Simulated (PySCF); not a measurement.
Gas-phase reaction: 3 SiHF + CH3CHF2 + 2 C3H4 (allene) = 3 CH3SiH2 + 5 CF

Method: PySCF energies plus ideal-gas RRHO corrections (1 bar). † marks an energy on the PBE0/def2-TZVP geometry and frequencies. CCSD(T) freezes the core. Open shells (unrestricted): CH3SiH2 (multiplicity 2), CF (multiplicity 2, electronic degeneracy 4); the rest are closed-shell singlets. Spin-orbit splitting is ignored; it lowers the true energy and changes the entropy of CF. B3LYP is the form with VWN-RPA correlation. SiHF, CH3SiH2: computed as isolated molecules; such fragments, hydroxides, amides, oligomers or adducts are transient or little studied in the gas. CCSD(T) isn't extrapolated to the basis-set limit; its ΔH°(298 K) is 2111.2 kJ in def2-SVP and 2168.9 kJ in def2-TZVPP. The harmonic model lacks anharmonicity and excited electronic states, which grow with temperature; levels with a mode under 35 cm⁻¹ are left out. Internal rotation in CH3CHF2, CH3SiH2 is treated as a harmonic vibration of one conformer, which makes the entropy rough.

ΔH° and ΔS° at 298 K: B3LYP/def2-TZVP† 2178 kJ, 386 J/K; BLYP/def2-TZVP† 2174 kJ, 386 J/K; CCSD(T)/def2-SVP† 2111 kJ, 386 J/K.

Task: With the heat capacities included, give log10 K (1 bar) at 600, 1000, 1600, 2000, 2500 K from B3LYP/def2-TZVP†, BLYP/def2-TZVP†, CCSD(T)/def2-SVP†.

Result: 
```tsv
T (K)	B3LYP/def2-TZVP†	BLYP/def2-TZVP†	CCSD(T)/def2-SVP†
600	-169.1	-168.8	-163.3
1000	-92.9	-92.7	-89.4
1600	-50.0	-49.8	-47.8
2000	-35.6	-35.5	-33.9
2500	-24.2	-24.1	-22.8
```
